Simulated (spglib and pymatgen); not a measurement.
Simulated powder pattern, Fe Kα, λ = 1.93735 Å (kinematic, ideal powder, no thermal factors, no anomalous dispersion; the 14 strongest lines at most, above 1 %, up to 2θ = 90°):

```
2θ (°)  I/Imax (%)
------  ----------
27.75           39
28.68           48
38.65          100
39.09           60
41.19           57
48.54           16
49.64           28
49.91           24
54.91           24
57.85           25
62.07           17
65.21           26
66.72           17
73.46           22
```

**Question.** Pick the candidate that matches the pattern.
A. Tl3AsS4, Pnma (No. 62), a = 9.0620 Å, b = 10.9577 Å, c = 9.2278 Å, α = β = γ = 90.00°
B. FeSbAs, Pmn2₁ (No. 31), a = 3.0510 Å, b = 5.5633 Å, c = 6.2673 Å, α = β = γ = 90.00°
C. Sb2AsS2, C2/m (No. 12), a = 11.0198 Å, b = 4.0059 Å, c = 12.5773 Å, α = γ = 90.00°, β = 114.11°
D. Ce5Sb4As, I4/mmm (No. 139), a = b = 4.4551 Å, c = 31.2971 Å, α = β = γ = 90.00°

**Answer.** C, Sb2AsS2, C2/m (No. 12), a = 11.0198 Å, b = 4.0059 Å, c = 12.5773 Å, α = γ = 90.00°, β = 114.11°

Other candidates: Tl3AsS4, DFT-relaxed, Materials Project mp-5704; Ce5Sb4As, DFT-relaxed, Materials Project mp-1226992; FeSbAs, DFT-relaxed, Materials Project mp-988996.

Coordinates from mp-1209066 of the Materials Project (computed, not measured). Worked out with spglib and pymatgen to 0.01 Å.
